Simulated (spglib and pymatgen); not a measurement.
Simulated powder pattern, Cu Kα, λ = 1.54184 Å (kinematic, ideal powder, no thermal factors, no anomalous dispersion; the 14 strongest lines at most, above 1 %, up to 2θ = 90°):

```json
[
 {"2θ (°)": "32.91", "I/Imax (%)": "35"},
 {"2θ (°)": "33.39", "I/Imax (%)": "28"},
 {"2θ (°)": "34.66", "I/Imax (%)": "38"},
 {"2θ (°)": "34.86", "I/Imax (%)": "51"},
 {"2θ (°)": "35.15", "I/Imax (%)": "46"},
 {"2θ (°)": "36.36", "I/Imax (%)": "19"},
 {"2θ (°)": "36.76", "I/Imax (%)": "100"},
 {"2θ (°)": "37.06", "I/Imax (%)": "99"},
 {"2θ (°)": "38.00", "I/Imax (%)": "55"},
 {"2θ (°)": "39.53", "I/Imax (%)": "30"},
 {"2θ (°)": "39.95", "I/Imax (%)": "23"},
 {"2θ (°)": "43.85", "I/Imax (%)": "21"},
 {"2θ (°)": "52.12", "I/Imax (%)": "45"},
 {"2θ (°)": "64.24", "I/Imax (%)": "19"}
]
```

Question: Which structure gives this pattern?
A. Zr6FeSe2, Pnnm (No. 58), a = 12.9308 Å, b = 16.0422 Å, c = 3.5097 Å, α = β = γ = 90.00°
B. YZrFe4, F-43m (No. 216), a = b = c = 7.2273 Å, α = β = γ = 90.00°
C. Zr2FeS4, Cm (No. 8), a = 13.4578 Å, b = 3.6972 Å, c = 6.3342 Å, α = γ = 90.00°, β = 117.93°
D. Zr2As3Se, P4mm (No. 99), a = b = 3.8295 Å, c = 8.1432 Å, α = β = γ = 90.00°

Answer: A, Zr6FeSe2, Pnnm (No. 58), a = 12.9308 Å, b = 16.0422 Å, c = 3.5097 Å, α = β = γ = 90.00°

Other candidates: Zr2As3Se, DFT-relaxed, Materials Project mp-1215455; YZrFe4, DFT-relaxed, Materials Project mp-1215709; Zr2FeS4, DFT-relaxed, Materials Project mp-1215638.

Coordinates from mp-1207433 of the Materials Project (computed, not measured). (spglib and pymatgen; tolerance 0.01 Å.)
